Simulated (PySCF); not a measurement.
Gas-phase reaction: 5 SiH = Si2H5 + 3 Si

Computed with PySCF (xtb for GFN2) and rigid-rotor harmonic-oscillator thermochemistry at 1 bar. † marks an energy on the PBE0/def2-TZVP geometry and frequencies; other levels use their own. MP2 freezes the core. 6-31G* has spherical d functions here. Open shells (unrestricted): SiH (multiplicity 2), Si2H5 (multiplicity 2), Si (multiplicity 3). GFN2 has no spin-polarisation term. Spin-orbit splitting is ignored; it lowers the true energy and changes the entropy of SiH, Si. B3LYP is the form with VWN-RPA correlation. Si2H5: computed as isolated molecules; such fragments, hydroxides, amides, oligomers or adducts are transient or little studied in the gas. MP2 isn't extrapolated to the basis-set limit.

```json
[
 {"level": "B3LYP/6-31G*", "ΔH°(298 K), kJ": "___"},
 {"level": "GFN2-xTB", "ΔH°(298 K), kJ": "-168"},
 {"level": "HF/def2-TZVP†", "ΔH°(298 K), kJ": "-310"},
 {"level": "M06-2X/def2-TZVP†", "ΔH°(298 K), kJ": "___"},
 {"level": "MP2/def2-TZVPP†", "ΔH°(298 K), kJ": "___"},
 {"level": "PBE/def2-SVP", "ΔH°(298 K), kJ": "-279"},
 {"level": "PBE/def2-TZVP†", "ΔH°(298 K), kJ": "-273"},
 {"level": "ωB97M-V/def2-TZVP†", "ΔH°(298 K), kJ": "___"},
 {"level": "ωB97X-V/def2-TZVP†", "ΔH°(298 K), kJ": "-271"}
]
```

Q: Complete the blanks.

A: 
- B3LYP/6-31G*, ΔH°(298 K), kJ: -249
- M06-2X/def2-TZVP†, ΔH°(298 K), kJ: -251
- MP2/def2-TZVPP†, ΔH°(298 K), kJ: -326
- ωB97M-V/def2-TZVP†, ΔH°(298 K), kJ: -251
